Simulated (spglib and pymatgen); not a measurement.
Space group Cmc2₁ (No. 36); a = 10.648 Å, b = 6.966 Å, c = 6.018 Å, α = β = γ = 90.00°

| atom | site | symmetry | x | y | z |
|---|---|---|---|---|---|
| K | 8b | 1 | 0.3370 | 0.1404 | 0.2352 |
| Pb | 4a | m.. | 0.0000 | 0.1003 | 0.2689 |
| O | 8b | 1 | 0.1334 | 0.0321 | 0.0049 |
| O | 4a | m.. | 0.0000 | 0.3771 | 0.3760 |

Problem. List all atoms of the conventional cell.

Solution. 24 atoms, in fractional coordinates:

| atom | x | y | z |
|---|---|---|---|
| K | 0.1630 | 0.3596 | 0.7352 |
| K | 0.1630 | 0.6404 | 0.2352 |
| K | 0.3370 | 0.1404 | 0.2352 |
| K | 0.3370 | 0.8596 | 0.7352 |
| K | 0.6630 | 0.1404 | 0.2352 |
| K | 0.6630 | 0.8596 | 0.7352 |
| K | 0.8370 | 0.3596 | 0.7352 |
| K | 0.8370 | 0.6404 | 0.2352 |
| Pb | 0.0000 | 0.1003 | 0.2689 |
| Pb | 0.0000 | 0.8997 | 0.7689 |
| Pb | 0.5000 | 0.3997 | 0.7689 |
| Pb | 0.5000 | 0.6003 | 0.2689 |
| O | 0.1334 | 0.0321 | 0.0049 |
| O | 0.1334 | 0.9679 | 0.5049 |
| O | 0.3666 | 0.4679 | 0.5049 |
| O | 0.3666 | 0.5321 | 0.0049 |
| O | 0.6334 | 0.4679 | 0.5049 |
| O | 0.6334 | 0.5321 | 0.0049 |
| O | 0.8666 | 0.0321 | 0.0049 |
| O | 0.8666 | 0.9679 | 0.5049 |
| O | 0.0000 | 0.3771 | 0.3760 |
| O | 0.0000 | 0.6229 | 0.8760 |
| O | 0.5000 | 0.1229 | 0.8760 |
| O | 0.5000 | 0.8771 | 0.3760 |

Coordinates from mp-22756 of the Materials Project (computed, not measured). Worked out with spglib and pymatgen to 0.01 Å.
